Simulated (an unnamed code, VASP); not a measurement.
# InAs: VASP beside the unnamed code

Wanted: the spread between two codes on one cell, functional and k mesh.

Calculated with the unnamed code; plane waves, with VASP 6.6.1 beside it; band structure at r2SCAN, band structure at LDA, spin-orbit coupling and band structure at r2SCAN, spin-orbit coupling.

The database entry behind the starting cell is an old determination (1940), so it need not match the best structure at ambient conditions.

## 1. Set-up

Symmetry: F-43m, No. 216, cubic system. Conventional cell: a = 6.058 Å, b = 6.058 Å, c = 6.058 Å, α = 90.00°, β = 90.00°, γ = 90.00°. In has 4 As at 2.62 Å nearest. Nearest to As lie 4 In at 2.62 Å. Farther neighbours are not listed.

## 2. The unnamed code: band structure, r2SCAN

The unnamed code runs on its default PAW (the set named soft_2) files.

Levels along a path test the potential and the projectors away from the mesh points.

Input file input.yaml:

```yaml
crystal:
  lattice:
    - [0.0, 3.0292, 3.0292]
    - [3.0292, 0.0, 3.0292]
    - [3.0292, 3.0292, 0.0]
  atoms:
    - { symbol: In, position: [0.0, 0.0, 0.0] }
    - { symbol: As, position: [0.75, 0.75, 0.75] }
hamiltonian:
  xc: r2scan
  pseudopotentials: { kind: paw }
kpoints:
  mp_grid: { grid: [6, 6, 6] }
  band_path:
    path:
      - [0.0, 0.0, 0.0]
      - [0.16667, 0.0, 0.16667]
      - [0.33333, 0.0, 0.33333]
      - [0.5, 0.0, 0.5]
      - [0.5, 0.08333, 0.58333]
      - [0.5, 0.19444, 0.69444]
      - [0.5, 0.25, 0.75]
      - [0.45833, 0.29167, 0.75]
      - [0.40278, 0.34722, 0.75]
      - [0.375, 0.375, 0.75]
      - [0.20833, 0.20833, 0.41667]
      - [0.08333, 0.08333, 0.16667]
      - [0.0, 0.0, 0.0]
      - [0.22222, 0.22222, 0.22222]
      - [0.38889, 0.38889, 0.38889]
      - [0.51389, 0.47222, 0.51389]
      - [0.55556, 0.38889, 0.55556]
      - [0.61111, 0.27778, 0.61111]
      - [0.61111, 0.25, 0.63889]
      - [0.56944, 0.25, 0.68056]
      - [0.51389, 0.25, 0.73611]
      - [0.5, 0.27778, 0.72222]
      - [0.5, 0.38889, 0.61111]
      - [0.5, 0.47222, 0.52778]
      - [0.48611, 0.48611, 0.52778]
      - [0.43056, 0.43056, 0.63889]
      - [0.38889, 0.38889, 0.72222]
      - [0.59722, 0.19444, 0.59722]
      - [0.55556, 0.11111, 0.55556]
      - [0.5, 0.0, 0.5]
    npoints: 1
scf:
  occupations: { method: gaussian, width: 0.03 }
  n_extra_bands: 7
output:
  forces: true
  stress: true
  eigenvalues: true
```

The run is started by

```bash
$ dft run input.yaml --threads 2 --pin off --max-ram 4608MiB --backend cpu --events-out ev --progress --plain --runs-dir out
```

Numbers of over 12 decimals in the logs are rounded to 6 here.

Output:

```text
scf.n_extra_bands = 7 over 14 filled bands (N_el = 28.0): the run solves 21 bands
Engine: dft, aarch64-unknown-linux-gnu
Pseudopotentials: kind: paw
Pseudopotential: In, paw, valence charge 13, recommended cutoff 500 eV (meta_gga), In.paw
Pseudopotential: As, paw, valence charge 15, recommended cutoff 500 eV (meta_gga), As.paw
Functional definition: r2SCAN
  parameter k0 = 0.174
  parameter k1 = 0.065
  parameter a1 = 4.9479
  exchange = r2scan_x(k0 = k0, k1 = k1, a1 = a1)
  correlation = r2scan_c
Crystal: 2 atoms, lattice volume = 55.592 Å³
Basis set: ecut = 500 eV, 1411 PW (Γ), exchange–correlation on 128×128×128 points (64 copies of the dense FFT grid, shifted against one another)
Bands: 21, of which v1, the nominal top of the filled ones, is band 14 counted from 1 (13 counted from 0)
Symmetry: 24 space group operations
Space group: F-43m (ITA 216), of the structure as read, at distance tolerance 3.8e-5 Å
k-points: 16 of 216 (time reversal used)
Non-local potential: In, projectors of the file, l = 0: 2, l = 1: 2, l = 2: 2, l = 3: 2
Non-local potential: As, projectors of the file, l = 0: 2, l = 1: 2, l = 2: 3, l = 3: 1
PAW form: soft (Blöchl's): semilocal exchange-correlation on the pseudo side does not see the compensation charge
PAW frozen core: In, regenerated for the run's functional (the file was generated under x = pbe(κ = 0.804, μ = 0.219515), c = pbe(β = 0.066725))
PAW frozen core: As, regenerated for the run's functional (the file was generated under x = pbe(κ = 0.804, μ = 0.219515), c = pbe(β = 0.066725))
PAW one-centre angular grid: In, 590 points (default); XC on 289 of its mesh's 2783 points in the sphere
PAW one-centre angular grid: As, 590 points (default); XC on 160 Gauss nodes
Initial density: superposition of atomic densities (neutral atoms: chi_scale 0, normalization atom), corrected by the library's trained network
Initial wavefunctions: pseudopotential atomic-orbital guess
Functional: x = r2scan, c = r2scan; τ floored in thin density (d = 2e-4 eV/Å³)
SCF iter   1: F=—  HF=-10477.148543 eV  |F-HF|=—  |Δ(HF+E_count)|=         —  Δρ=6.16e-3  dr2=1.18e-2  dr2_τ=8.41e-3  ethr=1.77e-3  ⟨swp⟩=6.1  Hψ=1694  notcnv=0  defer=1
preconditioner: auto → none  [insulator: Δε(μ)=0.174 eV  Ē_g=17.885 eV  σ=0.030 eV  W_gap=1.00  n_scr=14 (ndim 8)  ℏωp=21.1 eV  f_vac=0.106  D(μ)=0.00/eV (n_scr^D=0)  ε∞_Penn≈2.4]
SCF iter   2: F=—  HF=-10477.156003 eV  |F-HF|=—  |Δ(HF+E_count)|=   7.46e-3  Δρ=1.78e-3  dr2=1.27e-3  dr2_τ=7.28e-5  ethr=4.22e-5  ⟨swp⟩=2.5  Hψ=778  notcnv=0  defer=38
SCF iter   3: F=—  HF=-10477.156359 eV  |F-HF|=—  |Δ(HF+E_count)|=   3.56e-4  Δρ=7.58e-4  dr2=1.86e-4  dr2_τ=3.97e-6  ethr=4.53e-6  ⟨swp⟩=1.9  Hψ=379  notcnv=0  defer=38
SCF iter   4: F=—  HF=-10477.156428 eV  |F-HF|=—  |Δ(HF+E_count)|=   6.87e-5  Δρ=6.71e-5  dr2=1.83e-6  dr2_τ=4.33e-8  ethr=6.64e-7  ⟨swp⟩=2.4  Hψ=397  notcnv=0  defer=38
SCF iter   5: F=—  HF=-10477.156432 eV  |F-HF|=—  |Δ(HF+E_count)|=   4.01e-6  Δρ=2.83e-5  dr2=7.99e-7  dr2_τ=1.07e-8  ethr=6.54e-9  ⟨swp⟩=2.0  Hψ=522  notcnv=0  defer=38
SCF iter   6: F=-10477.156431 eV  HF=-10477.156431 eV  |F-HF|=1.16e-8  |Δ(HF+E_count)|=   2.91e-7  Δρ=5.37e-6  dr2=1.00e-8  dr2_τ=5.61e-10  ethr=3.57e-10  ⟨swp⟩=7.6  Hψ=1623  notcnv=0
SCF 1 converged in 6 iterations: F = -10477.156431 eV  dr2 = 1.00e-8
  greatest PAW one-centre occupation: 0.999 electrons in one spin orbital (limit 2), on the As atom at site 1 (counted from 0), in its partial waves of l = 2
NSCF: frozen V_eff on 30 k-points
SCF converged after 6 iterations
Free energy (F): -10477.156431 eV
Harris-Foulkes:  -10477.156431 eV  (|F-HF|=1.16e-8)
Internal energy: -10477.156431 eV  (E = F + TS)
E sigma→0 (E₀):  -10477.156431 eV
Fermi energy:    7.656300 eV
--- Per-component energies (eV) ---
  E_band       = -332.067173
  E_kinetic    = 346.769905
  E_local      = -3286.275504  (includes V_loc(G=0)·N_el)
  E_nonlocal   = -301.958478
  E_hartree    = 1591.480308
  E_xc         = -275.027933
  E_vxc        = -190.880664  (∫ρ·V_xc dr)
  E_paw        = -6033.199599  (= ΣΔE_a)
  E_vpaw       = -94.435276  (= ΣTr[D̂ρ^β])
  E_aug_tail   = 0.000001  (compensation charges beyond the density's cutoff)
  E_vtau       = 11.755092  (kinetic-family band-sum trace: ∫τ·v_τ [+ j·A + Jᵃ·Aᵃ] dr)
  E_ewald      = -2518.453269
  E_core_change = -0.491862  (= ΣΔE_core)
  E_smearing   = -0.000000  (= −TS)
  E_closure    = -0.000000  (closes the sum)
  Σ components = -10477.156431   (vs F -10477.156431, Δ=0.00e0)
--- Forces (eV/Å), atoms counted from 1 ---
  atom   1  In    -0.00000000     0.00000000    -0.00000000
  atom   2  As     0.00000000    -0.00000000    -0.00000000
  max |Σ_I F_I| component: 2.97e-16 eV/Å
--- Stress (GPa, compression-positive) ---
        1.497182      -0.000000       0.000000
       -0.000000       1.497182       0.000000
        0.000000       0.000000       1.497182
  P = ⅓ Tr σ = 1.4972 GPa (14.972 kbar)
--- Band table (eV; the first three rows and the last of 16) ---
  k-point 0: bands = [... 10 lower, -4.7114, 7.5455, 7.5455, 7.5455, 7.7627, 11.8194, 11.8194, 11.8194, ... 3 higher]
  k-point 1: bands = [... 10 lower, -4.4173, 5.1036, 7.2296, 7.2296, 9.1294, 12.2405, 12.2735, 12.2735, ... 3 higher]
  k-point 2: bands = [... 10 lower, -3.6885, 2.7686, 6.7405, 6.7405, 9.0109, 12.6395, 12.6395, 14.1318, ... 3 higher]
  k-point 15: bands = [... 10 lower, -2.5883, 1.7474, 4.6833, 4.7537, 10.9494, 11.3161, 14.4682, 15.0075, ... 3 higher]
```

Wall time 8.1 s (2 threads of Arm Neoverse N1, shared host); peak memory 0.44 GiB.

## 3. VASP: band structure, r2SCAN

The same cell, functional, mesh and smearing now go to VASP, with its own data sets and cutoff.

Lines of VASP's logs that name or quote its potential files are left out.

Input file INCAR:

```
SYSTEM = InAs
PREC = Accurate
ENCUT = 350
EDIFF = 1E-06
NELM = 100
ISMEAR = 0
SIGMA = 0.03
LREAL = .FALSE.
ALGO = Normal
METAGGA = R2SCAN
LASPH = .TRUE.
NBANDS = 21
LORBIT = 11
LWAVE = .FALSE.
LCHARG = .FALSE.
KPAR = 4
```

Input file POSCAR:

```
InAs
1.0
    0.0000000000      3.0292000000      3.0292000000
    3.0292000000      0.0000000000      3.0292000000
    3.0292000000      3.0292000000      0.0000000000
In As
1 1
Direct
    0.0000000000      0.0000000000      0.0000000000
    0.7500000000      0.7500000000      0.7500000000
```

Input file KPOINTS:

```
Automatic mesh
0
Gamma
6 6 6
0 0 0
```

Input file KPOINTS_OPT:

```
Line mode
10
Line-mode
Reciprocal
  0.00000000   0.00000000   0.00000000 GAMMA
  0.50000000   0.00000000   0.50000000 X

  0.50000000   0.00000000   0.50000000 X
  0.50000000   0.25000000   0.75000000 W

  0.50000000   0.25000000   0.75000000 W
  0.37500000   0.37500000   0.75000000 K

  0.37500000   0.37500000   0.75000000 K
  0.00000000   0.00000000   0.00000000 GAMMA

  0.00000000   0.00000000   0.00000000 GAMMA
  0.50000000   0.50000000   0.50000000 L

  0.50000000   0.50000000   0.50000000 L
  0.62500000   0.25000000   0.62500000 U

  0.62500000   0.25000000   0.62500000 U
  0.50000000   0.25000000   0.75000000 W

  0.50000000   0.25000000   0.75000000 W
  0.50000000   0.50000000   0.50000000 L

  0.50000000   0.50000000   0.50000000 L
  0.37500000   0.37500000   0.75000000 K

  0.62500000   0.25000000   0.62500000 U
  0.50000000   0.00000000   0.50000000 X
```

Potentials, in the order of the species: In_d and As (PBE family, release 64).

The run is started by

```bash
$ mpirun -np 4 vasp_std
```

Output:

```text
[banner, memory and clock lines left out]
running    4 mpi-ranks, on    1 nodes
 distrk:  each k-point on    1 cores,    4 groups
 distr:  one band on    1 cores,    1 groups

 POSCAR found type information on POSCAR InAs
 POSCAR found :  2 types and       2 ions
|                                                                             |
|               ----> ADVICE to this user running VASP <----                  |
|                                                                             |
|     You enforced a specific xc type in the INCAR file but a different       |
|     [... a line on the potential file left out ...]
|     I HOPE YOU KNOW WHAT YOU ARE DOING!                                     |
|                                                                             |

 LDA part: xc-table for (None), standard interpolation
 POSCAR, INCAR and KPOINTS ok, starting setup
 FFT: planning ... GRIDC
 FFT: planning ... GRID_SOFT
 FFT: planning ... GRID
 WAVECAR not read
 entering main loop
       N       E                     dE             d eps       ncg     rms          rms(c)
DAV:   1     0.859202935580E+02    0.85920E+02   -0.62705E+03   695   0.720E+02
DAV:   2    -0.310423992902E+02   -0.11696E+03   -0.10949E+03   732   0.237E+02
DAV:   3    -0.411209798978E+02   -0.10079E+02   -0.10007E+02   785   0.676E+01
DAV:   4    -0.414105046974E+02   -0.28952E+00   -0.28927E+00   816   0.114E+01
DAV:   5    -0.414279319975E+02   -0.17427E-01   -0.17426E-01  1028   0.255E+00    0.621E+00
DAV:   6    -0.380442179042E+02    0.33837E+01   -0.12787E+00   832   0.202E+01    0.303E+00
DAV:   7    -0.380252526215E+02    0.18965E-01   -0.18914E-01   775   0.263E+00    0.182E+00
DAV:   8    -0.380325682339E+02   -0.73156E-02   -0.17866E-02   813   0.847E-01    0.701E-01
DAV:   9    -0.380337206903E+02   -0.11525E-02   -0.14545E-03   811   0.247E-01    0.173E-01
DAV:  10    -0.380337646565E+02   -0.43966E-04   -0.19798E-04   889   0.107E-01    0.144E-01
DAV:  11    -0.380337957800E+02   -0.31124E-04   -0.45821E-05   742   0.705E-02    0.262E-02
DAV:  12    -0.380337888854E+02    0.68947E-05   -0.94766E-06   819   0.223E-02    0.248E-02
DAV:  13    -0.380337885500E+02    0.33537E-06   -0.22611E-06   796   0.852E-03
   1 F= -.38033789E+02 E0= -.38033789E+02  d E =-.711069E-09
 Start KPOINTS_OPT (optional k-point list driver)
k-point batch [1-16\100]
       N       E                     dE             ncg
DAV:   1     0.313151888514E+03   -0.52334E+04      690
DAV:   2    -0.158214618643E+04   -0.18953E+04      727
DAV:   3    -0.174555406222E+04   -0.16341E+03      813
DAV:   4    -0.174979008324E+04   -0.42360E+01      833
DAV:   5    -0.175002984726E+04   -0.23976E+00      998
DAV:   6    -0.175003458995E+04   -0.47427E-02      860
DAV:   7    -0.175003476653E+04   -0.17658E-03     1038
DAV:   8    -0.175003476865E+04   -0.21240E-05      692
DAV:   9    -0.175003476875E+04   -0.92156E-07      526
[...]
k-point batch [97-100\100]
       N       E                     dE             ncg
DAV:   1     0.621239787274E+04   -0.20312E+04      168
DAV:   2     0.576486218945E+04   -0.44754E+03      176
DAV:   3     0.572964374829E+04   -0.35218E+02      225
DAV:   4     0.572879881985E+04   -0.84493E+00      216
DAV:   5     0.572875989417E+04   -0.38926E-01      246
DAV:   6     0.572875919857E+04   -0.69560E-03      216
DAV:   7     0.572875914373E+04   -0.54835E-04      268
DAV:   8     0.572875914352E+04   -0.21642E-06      160
```

Parts of OUTCAR (step 3):

```text
ion  position               nearest neighbor table
   1  0.000  0.000  0.000-   2 2.62   2 2.62   2 2.62   2 2.62
   2  0.750  0.750  0.750-   1 2.62   1 2.62   1 2.62   1 2.62

  LATTYP: Found a face centered cubic cell.
 ALAT       =     6.0584000000

 Subroutine GETGRP returns: Found 24 space group operations
 (whereof 24 operations were pure point group operations)

The static configuration has the point symmetry T_d .

 Found     16 irreducible k-points:

   k-points           NKPTS =     16   k-points in BZ     NKDIM =     16   number of bands    NBANDS=     21

   dimension x,y,z NGX =    28 NGY =   28 NGZ =   28
   dimension x,y,z NGXF=    56 NGYF=   56 NGZF=   56

   ENCUT  =  350.0 eV  25.72 Ry    5.07 a.u.   6.53  6.53  6.53*2*pi/ulx,y,z

   NELECT =      18.0000    total number of electrons

 k-points in reciprocal lattice and weights: Automatic mesh
   0.00000000  0.00000000  0.00000000       0.005
   0.16666667  0.00000000  0.00000000       0.037
   0.33333333  0.00000000  0.00000000       0.037
   0.50000000  0.00000000  0.00000000       0.019
   0.16666667  0.16666667  0.00000000       0.028
   0.33333333  0.16666667  0.00000000       0.111
   0.50000000  0.16666667  0.00000000       0.111
  -0.33333333  0.16666667  0.00000000       0.111
  -0.16666667  0.16666667  0.00000000       0.056
[...]
-0.33333333  0.33333333  0.16666667       0.111
  -0.33333333  0.50000000  0.16666667       0.056

 average (electrostatic) potential at core
       1-102.2471       2 -54.1808

 E-fermi :   4.3323

 k-point     1 :       0.0000    0.0000    0.0000
  band No.  band energies     occupation
    ...
      5     -10.4745      2.00000
      6      -8.0403      2.00000
      7       4.2226      2.00000
      8       4.2226      2.00000
      9       4.2226      2.00000
     10       4.4376      0.00000
     11       8.4874      0.00000
     12       8.4874      0.00000
     13       8.4874      0.00000
     14      12.2685      0.00000
    ...

 k-point     2 :       0.1667    0.0000    0.0000
  band No.  band energies     occupation
    ...
      5     -10.4738      2.00000
      6      -7.7450      2.00000
      7       1.7779      2.00000
      8       3.9060      2.00000
      9       3.9060      2.00000
     10       5.8047      0.00000
     11       8.9101      0.00000
     12       8.9415      0.00000
     13       8.9415      0.00000
     14      13.2961      0.00000
    ...

 k-point     3 :       0.3333    0.0000    0.0000
  band No.  band energies     occupation
    ...
      5     -10.4702      2.00000
      6      -7.0141      2.00000
      7      -0.5594      2.00000
      8       3.4160      2.00000
      9       3.4161      2.00000
     10       5.6843      0.00000
     11       9.3072      0.00000
     12       9.3072      0.00000
     13      10.8045      0.00000
     14      12.9020      0.00000
    ...

  Total        0.4456826      0.4456826      0.4456826      0.0000000      0.0000000      0.0000000
  in kB       12.8446551     12.8446551     12.8446551      0.0000000      0.0000000      0.0000000
  external PRESSURE =      12.8446551 kB  Pullay stress =       0.0000000 kB

  energy-cutoff  :      350.00
  volume of cell :       55.59
      direct lattice vectors                 reciprocal lattice vectors
     0.000000000  3.029200000  3.029200000    -0.165060082  0.165060082  0.165060082
     3.029200000  0.000000000  3.029200000     0.165060082 -0.165060082  0.165060082
     3.029200000  3.029200000  0.000000000     0.165060082  0.165060082 -0.165060082

 POSITION                                       TOTAL-FORCE (eV/Angst)
 -----------------------------------------------------------------------------------
      0.00000      0.00000      0.00000         0.000000      0.000000     -0.000000
      4.54380      4.54380      4.54380        -0.000000     -0.000000      0.000000
 -----------------------------------------------------------------------------------
    total drift:                               -0.000012     -0.000012     -0.000012

  FREE ENERGIE OF THE ION-ELECTRON SYSTEM (eV)
  ---------------------------------------------------
  free  energy   TOTEN  =       -38.0337885500 eV

  energy  without entropy=      -38.0337885493  energy(sigma->0) =      -38.03378855

 total charge
# of ion       s       p       d       tot
------------------------------------------
    1        0.832   0.760   9.890  11.482
    2        1.210   1.619   0.022   2.852
--------------------------------------------------
tot          2.042   2.379   9.912  14.334

[... 3 further parts left out ...]
```

The run ends at a pressure of 1.28 GPa.

## 4. Side by side

Known differences besides the PAW data sets themselves: VASP keeps PBE cores, the unnamed code makes them for the functional; the data sets hold 28 valence electrons in the unnamed code (default PAW (the set named soft_2) files) and 18 in VASP; the cutoff is 500 eV in the unnamed code and 350 eV in VASP. Total energies have different zeros and are not compared.

The two programs side by side:

| quantity | unnamed code | VASP | difference |
| --- | --- | --- | --- |
| pressure (GPa) | 1.50 | 1.28 | +0.21 |
| gap over the path points (eV) | 0.217 | 0.215 | +0.002 |

Levels at points of the path, from each program's valence-band top (eV; 3 filled, then empty):

| k (reciprocal lattice) | unnamed code | VASP |
| --- | --- | --- |
| 0.000 0.000 0.000 | 0.00 0.00 0.00 0.22 4.27 4.27 | 0.00 0.00 0.00 0.21 4.26 4.26 |
| 0.167 0.000 0.167 | -2.47 -0.84 -0.84 2.55 3.24 5.56 | -2.47 -0.84 -0.84 2.55 3.23 5.55 |
| 0.333 0.000 0.333 | -4.75 -1.95 -1.95 2.14 2.90 7.97 | -4.75 -1.95 -1.95 2.13 2.90 7.96 |
| 0.500 0.000 0.500 | -5.91 -2.37 -2.37 1.84 2.35 9.80 | -5.92 -2.38 -2.38 1.83 2.35 9.80 |
| 0.500 0.083 0.583 | -5.87 -2.55 -2.53 2.28 2.77 8.79 | -5.88 -2.55 -2.53 2.27 2.76 8.78 |
| 0.500 0.194 0.694 | -5.78 -2.94 -2.85 3.87 4.14 6.32 | -5.78 -2.94 -2.86 3.86 4.14 6.31 |
| 0.500 0.250 0.750 | -5.76 -3.01 -2.91 4.58 4.59 5.48 | -5.76 -3.01 -2.91 4.58 4.58 5.47 |
| 0.458 0.292 0.750 | -5.76 -3.16 -2.62 3.74 4.67 6.06 | -5.76 -3.17 -2.62 3.73 4.67 6.05 |
| 0.403 0.347 0.750 | -5.76 -3.31 -2.09 2.60 4.63 7.35 | -5.77 -3.31 -2.09 2.59 4.63 7.34 |
| 0.375 0.375 0.750 | -5.77 -3.33 -1.99 2.42 4.62 7.85 | -5.77 -3.33 -1.99 2.41 4.62 7.84 |

Among the levels compared (up to four filled and three empty ones at each point), filled levels agree within 8 meV and empty ones within 11 meV.

## 5. What moves the difference

An all-electron run, which needs no data sets, serves as referee.

| run | difference in gap over the path points (eV) |
| --- | --- |
| as above | 0.0023 |
| unnamed code's all-electron LAPW method | 0.0067 |

The further unnamed-code run took 28 s on 2 threads of Arm Neoverse N1, shared host.

(Part 1 of 2 ends here.)

[Lines on the potential files, build, host, timing and source positions are cut from VASP's logs without a mark.]

[Logs are printed without paths, hosts, clocks, repeated set-up lines and the standing remarks that a program may print on its own settings, such as how far it seeks lower states.]

[Hosts, paths, dates, database ids (printed as entryN), source tags and the programs' standing remarks are cut or masked in the printed files.]
